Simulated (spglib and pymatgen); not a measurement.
# KMg3AlGe3(O5F)2: a form to analyse

The cell below is in an arbitrary setting: basis, origin, orientation and order of atoms are not standard.

```xyz
20
Lattice="1.8528 3.1612 -10.5214 -5.4657 0.0000 0.0000 2.7320 4.7352 0.0000" Properties=species:S:1:pos:R:3 pbc="T T T"
Al    -3.1073     4.0380    -2.1725
F     -0.3585     2.4782    -4.0937
F      1.4363     5.6407    -5.9875
Ge    -1.2636     4.0434    -7.8624
Ge    -4.0009     2.4591    -7.8645
Ge    -3.1106     0.8835    -2.1241
K     -0.3802     2.4629    -0.0177
Mg     0.5789     4.0705    -4.9396
Mg    -2.1967     5.5869    -4.9385
Mg    -2.2162     2.4762    -4.9364
O     -1.2601     4.0529    -6.1180
O     -1.6916     5.6181    -8.5789
O     -4.0076     2.4502    -6.1201
O     -4.7227     0.5165    -1.5391
O     -3.0969     4.0343    -3.9506
O     -2.4210     2.8865    -8.5684
O     -2.6197     2.4628    -1.5380
O      0.3139     3.6195    -8.5747
O     -0.3811     5.6210    -3.9316
O      0.7471     4.4039    -1.5464
```

**Question.** Find the space group, the conventional cell and the occupied Wyckoff positions.

**Answer.** Triclinic, point group 1, Pearson symbol aP20; the primitive cell holds 20 atoms. Sites, in one of the equivalent choices of origin:

Space group P1 (No. 1); a = 5.4657 Å, b = 5.4668 Å, c = 10.6747 Å, α = 80.28°, β = 85.28°, γ = 60.02°

```
atom  site  symmetry       x       y       z
----  ----  --------  ------  ------  ------
K       1a         1  0.0001  0.5079  0.9767
Mg      1a         1  0.6603  0.6661  0.5092
Mg      1a         1  0.3355  0.3231  0.5090
Mg      1a         1  0.0034  0.0029  0.5089
Al      1a         1  0.3338  0.9086  0.7719
Ge      1a         1  0.6662  0.2409  0.7765
Ge      1a         1  0.6677  0.0895  0.2311
Ge      1a         1  0.3341  0.7550  0.2309
O       1a         1  0.4103  0.1449  0.8321
O       1a         1  0.5896  0.5559  0.8322
O       1a         1  0.5777  0.8675  0.1640
O       1a         1  0.4228  0.4447  0.1630
O       1a         1  0.3352  0.9640  0.6029
O       1a         1  0.6646  0.2985  0.6047
O       1a         1  0.6682  0.0364  0.3969
O       1a         1  0.3347  0.6980  0.3967
O       1a         1  0.0007  0.9661  0.8314
O       1a         1  0.0007  0.0225  0.1634
F       1a         1  0.0004  0.6399  0.5893
F       1a         1  0.9940  0.3676  0.4093
```

Structure: Materials Project mp-1223527, relaxed with DFT. Worked out with spglib and pymatgen to 0.01 Å.
